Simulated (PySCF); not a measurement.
Ligands exchanged one at a time, Ge Br-OCH3. Gas-phase values, no solvent. One relaxed conformer stands for each flexible species; it need not be the lowest. Strings in code marks are SMILES.

Level of theory: PBE-D3(BJ)/def2-TZVP // PBE0-D3(BJ)/def2-SVP run with PySCF. All candidates: neutral, multiplicity 1. Excitations are Tamm–Dancoff values on a coarser integration grid. The basis has no diffuse functions, so Rydberg states are missing or too high.

| Item | Result |
|---|---|
| LUMO | -1.61 eV |
| S1 excitation (TDA) | 5.29 eV |
| T1 excitation (TDA) | 5.02 eV |

Problem. Which member has these values?
(A) `C[O][Ge]([Br])([Br])[O]C` (C–O–Ge–Br torsion -179°, Br–Ge–O–C torsion 63°)
(B) `C[O][Ge]([O]C)([O]C)[O]C`
(C) `C[O][Ge]([Br])([O]C)[O]C`
(D) `C[O][Ge]([Br])([Br])[Br]` (C–O–Ge–Br torsion 60°)

Solution. C, `C[O][Ge]([Br])([O]C)[O]C`. The others give `C[O][Ge]([Br])([Br])[Br]` (C–O–Ge–Br torsion 60°): -3.13 eV, 4.13 eV, 3.93 eV; `C[O][Ge]([O]C)([O]C)[O]C`: -0.83 eV, 5.77 eV, 5.47 eV; `C[O][Ge]([Br])([Br])[O]C` (C–O–Ge–Br torsion -179°, Br–Ge–O–C torsion 63°): -2.43 eV, 4.62 eV, 4.39 eV
